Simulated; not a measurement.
**Quick settings and what they miss: CaBiClO₂ (P1, 10 atoms in the cell)**

Self-consistent single point.

```
CaBiClO2
1.0
    6.51340     0.00000     0.00000
    0.00000     4.17146     0.00000
   -1.99694     0.00000     7.56641
Ca Bi Cl O
2 2 2 4
Cartesian
  2.55580   1.08335   6.98006
  1.98319   3.13262   0.67876
  3.55664   1.02723   3.02750
  0.94106   3.08677   4.46095
 -1.29305   1.08979   6.14056
  5.77627   3.15601   1.47357
  2.65080   3.11858   3.02967
  1.92808   0.99222   4.48832
  1.59691   3.13311   6.49720
  2.88660   1.03761   1.05545
```

Computed with r2SCAN, default PAW files made with PBE (plane waves).

Base settings: basis.ecutwfc = 36.7 Ry; kpoints.mp_grid.grid = 3 4 2; hamiltonian.xc = r2scan; hamiltonian.pseudopotentials = {kind: paw} (the program's default PAW files); scf.occupations.method = gaussian; scf.occupations.width = 0.0007 Ry.

Tight run (finer mesh or higher cutoff; not a proven limit): basis.ecutwfc: 36.7 Ry → 51.4 Ry; kpoints.mp_grid.grid: 3 4 2 → 5 6 3; scf.convergence.dr2_threshold: default (1e-07 eV) → 1e-09 eV. It gave top of the valence band (on the code's own zero) 5.15 eV; gap on the k-point mesh 4.03 eV; pressure -2.05 GPa; largest force (vector length) 1.125 eV/Å.

Quick runs, as changes from the base:
- A: the base itself
- B: basis.ecutwfc: 36.7 Ry → 29.4 Ry; kpoints.mp_grid.grid: 3 4 2 → 2 2 2
- C: basis.ecutwfc: 36.7 Ry → 22 Ry; kpoints.mp_grid.grid: 3 4 2 → 1 1 1; scf.convergence.dr2_threshold: default (1e-07 eV) → 0.0001 eV

Gaps are read on each run's own mesh, which may miss the band edges.

The count of work is k-points × plane waves × bands × iterations; it is no time. 

Pressures in the table are the program's without its Pulay estimate, at a fixed set of plane waves; the tight run's value above holds the estimate.

The starting cell comes from a database of computed structures (which also holds hypothetical and non-ambient phases and stackings), without a prior relaxation at this level. Its atoms were displaced at random from the sites of space group no. 11. Spin-orbit coupling is off. In the base run, forces exceed 1 eV/Å. The cutoff lies below the one recommended for these files.

```csv
run,energy less tight (meV/atom),pressure less tight (GPa),largest miss in a force vector (eV/Å),gap on the mesh less tight (eV),count of work / tight
A,2.2,-0.02,0.004,0.135,0.17
B,7.5,-0.30,0.066,0.142,0.068
C,253.6,-8.39,1.756,0.136,0.0037
```

Among the runs at the tight run's level, the energy misses run from 2.2 to 253.6 meV/atom.

Left out of this page: 3 runs of the series outside the window shown, repeating another row's setting, or not comparable.

Keys are those of the program.
